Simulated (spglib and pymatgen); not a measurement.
Space group Pm-3m (No. 221); a = 3.1758 Å, b = 3.1758 Å, c = 3.1758 Å, α = 90.00°, β = 90.00°, γ = 90.00°

```json
[
 {"atom": "Ti", "site": "1b", "symmetry": "m-3m", "x": "0.5000", "y": "0.5000", "z": "0.5000"},
 {"atom": "Pd", "site": "1a", "symmetry": "m-3m", "x": "0.0000", "y": "0.0000", "z": "0.0000"}
]
```

### Question
How many optical modes are there at Γ, of which symmetry, and which show in IR and Raman spectra?

### Answer
Point group m-3m, 2 atoms in the primitive cell, 6 modes. Γ = 2T1u. Acoustic: T1u. IR active: T1u. Raman active: none. Silent: none. (Labels as in phonopy's character tables, standard setting.)

### Question
Which tensor components does the point group allow?

### Answer
- Point group = m-3m
- Centre of inversion = yes
- Chiral (Sohncke) group = no
- Spontaneous polarisation = forbidden
- Dielectric tensor = 1 independent; non-zero ε11, ε22, ε33
- Piezoelectric tensor = all zero
- Elastic tensor = 3 independent; non-zero C11, C12, C13, C22, C23, C33, C44, C55, C66

(Cartesian frame: a along x, b in the xy plane; Voigt indices.)

The structure is the DFT-relaxed one (GGA, GGA+U or r2SCAN) of Materials Project entry mp-11546. Worked out with spglib and pymatgen to 0.01 Å.
